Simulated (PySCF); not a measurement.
B(AsH2)(H)(OMe) (CH6AsBO), SMILES COB[AsH2].

Geometry optimised at B3LYP-D3(BJ)/def2-SVP. The structure was generated by enumeration, and PubChem lists no compound with its InChIKey, so it may never have been made. Other conformers were not sampled.

All values below come from HF/def2-TZVP (PySCF).

```yaml
total_energy: -2375.18998 hartree
highest_occupied_level: -9.45 eV
lowest_empty_level: 2.75 eV
orbital_gap: 12.20 eV
dipole_moment: 2.50 D
quadrupole, principal values (traceless, Buckingham form, about the centre of nuclear charge): -3.07, -2.61, 5.68 D·Å
mean_static_polarisability: 60.1 bohr³ (8.91 Å³)
polarisability_principal_values: 49.8, 55.9, 74.7 bohr³
```
